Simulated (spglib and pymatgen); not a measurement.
# Cr2B(PO4)3: one structure

An unreduced description of a crystal follows.

```
CELL_PARAMETERS angstrom
     -2.39291    -8.70776    -6.36395
      4.75445    -8.20362     5.66982
     -1.57816   -10.84544     1.39169
ATOMIC_POSITIONS crystal
  B  0.82782 0.39020 0.52820
  B  0.32782 0.89020 0.02820
  Cr 0.34946 0.24518 0.33989
  Cr 0.97284 0.86856 0.71651
  Cr 0.18280 0.41185 0.83989
  Cr 0.80618 0.03523 0.21651
  O  0.19113 0.70130 0.35379
  O  0.77525 0.90158 0.74436
  O  0.66638 0.50122 0.25359
  O  0.20175 0.28657 0.75790
  O  0.31644 0.15128 0.60353
  O  0.30538 0.26413 0.17671
  O  0.22419 0.91264 0.60939
  O  0.95389 0.99383 0.79850
  O  0.43884 0.83763 0.64472
  O  0.38039 0.37882 0.81204
  O  0.85026 0.01627 0.37969
  O  0.06674 0.79271 0.56174
  O  0.42531 0.55164 0.09430
  O  0.93145 0.36776 0.94701
  O  0.51672 0.94241 0.78709
  O  0.96451 0.57910 0.20261
  O  0.71680 0.44277 0.91168
  O  0.73033 0.72876 0.46210
  O  0.63892 0.33799 0.76931
  O  0.88003 0.25351 0.61268
  O  0.27561 0.02689 0.94372
  O  0.08890 0.48769 0.99466
  O  0.83920 0.12912 0.95287
  O  0.48926 0.77918 0.30281
  P  0.19212 0.70493 0.84917
  P  0.51309 0.43977 0.79336
  P  0.96352 0.57547 0.70723
  P  0.64255 0.84063 0.76304
  P  0.77825 0.02590 0.94207
  P  0.37739 0.25450 0.61433
```

Q: Determine the space group and list the independent atoms.

A: Hexagonal, point group 6/m, Pearson symbol hP36; the primitive cell holds 36 atoms. Sites, in one of the equivalent choices of origin:

Space group P6₃/m (No. 176); a = 8.0860 Å, b = 8.0860 Å, c = 7.5278 Å, α = 90.00°, β = 90.00°, γ = 120.00°

```csv
atom,site,symmetry,x,y,z
Cr,4f,3..,0.3333,0.6667,0.0617
B,2a,-6..,0.0000,0.0000,0.2500
P,6h,m..,0.3643,0.3147,0.2500
O,6h,m..,0.1367,0.1889,0.2500
O,12i,1,0.4361,0.2725,0.0750
O,6h,m..,0.1261,0.6036,0.2500
```

Coordinates from mp-559723 of the Materials Project (computed, not measured). Analysis: spglib and pymatgen, 0.01 Å.
